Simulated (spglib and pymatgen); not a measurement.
Simulated powder pattern, Co Kα, λ = 1.79026 Å (kinematic, ideal powder, no thermal factors, no anomalous dispersion; the 14 strongest lines at most, above 1 %, up to 2θ = 90°):

| 2θ (°) | I/Imax (%) |
|---|---|
| 33.13 | 17 |
| 33.60 | 17 |
| 37.60 | 100 |
| 38.26 | 78 |
| 40.02 | 97 |
| 47.71 | 9.3 |
| 49.53 | 16 |
| 56.57 | 26 |
| 59.61 | 14 |
| 62.16 | 24 |
| 69.54 | 10 |
| 76.07 | 14 |
| 77.33 | 10 |
| 82.25 | 18 |

Task: To which candidate does the pattern belong?
(A) Ce3TiSb5, P6₃/mcm (No. 193), a = b = 9.4614 Å, c = 6.2788 Å, α = β = 90.00°, γ = 120.00°
(B) Ce3ZrSb5, P6₃/mcm (No. 193), a = b = 9.5415 Å, c = 6.3728 Å, α = β = 90.00°, γ = 120.00°
(C) Ti5CuSb3, P6₃/mcm (No. 193), a = b = 8.1535 Å, c = 5.4780 Å, α = β = 90.00°, γ = 120.00°
(D) Ce3Cu3Sb4, I-43d (No. 220), a = b = c = 9.7269 Å, α = β = γ = 90.00°

Result: A, Ce3TiSb5, P6₃/mcm (No. 193), a = b = 9.4614 Å, c = 6.2788 Å, α = β = 90.00°, γ = 120.00°

Other candidates: Ce3Cu3Sb4, DFT-relaxed, Materials Project mp-1189165; Ce3ZrSb5, DFT-relaxed, Materials Project mp-1213800; Ti5CuSb3, DFT-relaxed, Materials Project mp-1188172.

Coordinates from mp-1213815 of the Materials Project (computed, not measured). Analysis: spglib and pymatgen, 0.01 Å.
